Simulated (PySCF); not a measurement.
Gas-phase reaction: InH3 + 2 InH + C3H4 (propyne) ⇌ 3 InCH3

Method: PySCF energies (xtb for GFN2) plus ideal-gas RRHO corrections (1 bar). † marks an energy on the PBE0/def2-TZVP geometry and frequencies; other levels use their own. All species are closed-shell singlets. In: scalar-relativistic def2 core potential, no spin-orbit coupling. InH3, InH, InCH3: computed as isolated molecules; such fragments, hydroxides, amides, oligomers or adducts are transient or little studied in the gas.

PBE0/def2-QZVP† gives ΔH°(298 K) = -333 kJ.

What do GFN2-xTB, PBE0/def2-SVP†, r2SCAN/def2-TZVP† give?

GFN2-xTB: -171 kJ; PBE0/def2-SVP†: -324 kJ; r2SCAN/def2-TZVP†: -322 kJ. For scale, ΔH°(298 K) is -333 kJ at this level, -303 kJ at ωB97M-V/def2-TZVP†, and runs from -346 to -171 kJ over the 18 levels computed.
